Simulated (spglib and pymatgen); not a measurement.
## FeBiO$_{3}$ in P4mm

Space group P4mm (No. 99); a = b = 3.751 Å, c = 4.880 Å, α = β = γ = 90.00°

```json
[
 {"atom": "Fe", "site": "1a", "symmetry": "4mm", "x": "0.0000", "y": "0.0000", "z": "0.4762"},
 {"atom": "Bi", "site": "1b", "symmetry": "4mm", "x": "0.5000", "y": "0.5000", "z": "0.0487"},
 {"atom": "O", "site": "1a", "symmetry": "4mm", "x": "0.0000", "y": "0.0000", "z": "0.8563"},
 {"atom": "O", "site": "2c", "symmetry": "2mm.", "x": "0.0000", "y": "0.5000", "z": "0.3304"}
]
```

Task: List all atoms of the conventional cell.

Result: 5 atoms, in fractional coordinates:

```
atom       x       y       z
----  ------  ------  ------
Fe    0.0000  0.0000  0.4762
Bi    0.5000  0.5000  0.0487
O     0.0000  0.0000  0.8563
O     0.0000  0.5000  0.3304
O     0.5000  0.0000  0.3304
```

Coordinates from mp-1069079 of the Materials Project (computed, not measured). (spglib and pymatgen; tolerance 0.01 Å.)
